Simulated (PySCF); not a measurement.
Gas-phase reaction: Al2O + 4 H ⇌ AlH3 + AlOH

Computed with PySCF (xtb for GFN2) and rigid-rotor harmonic-oscillator thermochemistry at 1 bar. S°(298 K) at PBE0/def2-TZVP differs from the NASA 1993 table for Al2O (+6 J/mol/K), AlOH (+24 J/mol/K); whether the harmonic model or the table's entry is off was not settled. † marks an energy on the PBE0/def2-TZVP geometry and frequencies; other levels use their own. Open shells (unrestricted): H (multiplicity 2); the rest are closed-shell singlets. GFN2 has no spin-polarisation term. B3LYP is the form with VWN-RPA correlation. AlH3: computed as isolated molecules; such fragments, hydroxides, amides, oligomers or adducts are transient or little studied in the gas. The harmonic model lacks anharmonicity and excited electronic states, which grow with temperature; levels with a mode under 35 cm⁻¹ are left out. Soft modes under 120 cm⁻¹ make the harmonic entropy rough for Al2O, AlOH.

ΔH° and ΔS° at 298 K: B3LYP/def2-TZVP† -782 kJ, -269 J/K; GFN2-xTB -1118 kJ, -284 J/K; HF/def2-TZVP† -583 kJ, -269 J/K; M06-2X/def2-TZVP† -742 kJ, -269 J/K.

Task: With the heat capacities included, give log10 K (1 bar) at 800, 1400, 1800, 2000, 2500 K from B3LYP/def2-TZVP†, GFN2-xTB, HF/def2-TZVP†, M06-2X/def2-TZVP†.

Result: 
```
T (K)  B3LYP/def2-TZVP†  GFN2-xTB  HF/def2-TZVP†  M06-2X/def2-TZVP†
-----  ----------------  --------  -------------  -----------------
800                36.3      57.4           23.3               33.7
1400               13.8      25.4            6.4               12.3
1800                7.0      15.9            1.3                5.9
2000                4.7      12.6           -0.5                3.6
2500                0.4       6.5           -3.8               -0.4
```
